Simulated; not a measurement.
**Whose spectrum is this?**

Method: PBE, independent particles, without spin-orbit coupling, line width 0.1 eV (Gaussian); metals get a typed carrier damping. The response is along the first axis of the cell.

(E (eV), Im ε): (0.00, 0.00), (0.50, 0.00), (1.00, 0.00), (1.50, 0.01), (2.00, 15.33), (2.50, 11.06), (3.00, 5.23), (3.50, 4.88), (4.00, 0.62), (4.50, 0.64), (5.00, 0.29), (5.50, 0.01), (6.00, 1.79), (6.50, 3.07), (7.00, 4.39), (7.50, 3.46), (8.00, 2.60), (8.50, 1.61), (9.00, 1.30), (9.50, 0.74), (10.00, 1.55), (10.50, 2.13), (11.00, 1.93), (11.50, 1.91), (12.00, 1.80)

Task: All candidates were run at this level. Which one is shown?
A. MgO (Fm-3m)
B. HfO2 (Fm-3m)
C. BiBO4 (I-4)
D. TiO2 (I4_1/amd)

Result: C. BiBO4 (I-4): least direct gap 1.45 eV, ε∞ = 7.18 along the first axis, strongest peak along the first axis at 2.05 eV. The others: TiO2 (I4_1/amd), least direct gap 2.46 eV, ε∞ = 6.93 along the first axis, strongest peak along the first axis at 3.76 eV; HfO2 (Fm-3m), least direct gap 3.72 eV, ε∞ = 5.49 along the first axis, strongest peak along the first axis at 9.10 eV; MgO (Fm-3m), least direct gap 4.71 eV, ε∞ = 3.26 along the first axis, strongest peak along the first axis at 10.99 eV.

Note: cells built here by substitution need not match a known phase.

Wall times in the study that this comes from, which may hold more runs than are used here (PBE, cutoff 420 eV), on shared hosts:

| run | formula | atoms | k-mesh | dense mesh | hardware | wall time |
| --- | --- | --- | --- | --- | --- | --- |
| cell relaxation | BiBO4 | 6 | 7×7×7 | – | 2 threads of Intel Xeon 6975P-C (Granite Rapids) | 44 s |
| SCF and bands | BiBO4 | 6 | 6×6×6 | – | 2 threads of Intel Xeon 6975P-C (Granite Rapids) | 5.1 s |
| SCF and optical response | BiBO4 | 6 | 6×6×6 | 8×8×8 | 2 threads of Intel Xeon 6975P-C (Granite Rapids) | 58 s |
| SCF and bands | TiO2 | 6 | 8×8×8 | – | 4 threads of Arm Neoverse V1 | 4.2 s |
| SCF and optical response | TiO2 | 6 | 8×8×8 | 10×10×10 | 4 threads of Arm Neoverse V1 | 38 s |
| SCF and bands | HfO2 | 3 | 8×8×8 | – | 4 threads of Arm Neoverse V2 | 1.2 s |
| SCF and optical response | HfO2 | 3 | 8×8×8 | 8×8×8 | 4 threads of Arm Neoverse V2 | 5.5 s |
| SCF and bands | MgO | 2 | 10×10×10 | – | 4 threads of Intel Xeon Platinum 8488C (Sapphire Rapids) | 1.5 s |
| SCF and optical response | MgO | 2 | 10×10×10 | 10×10×10 | 4 threads of Intel Xeon Platinum 8488C (Sapphire Rapids) | 2.2 s |
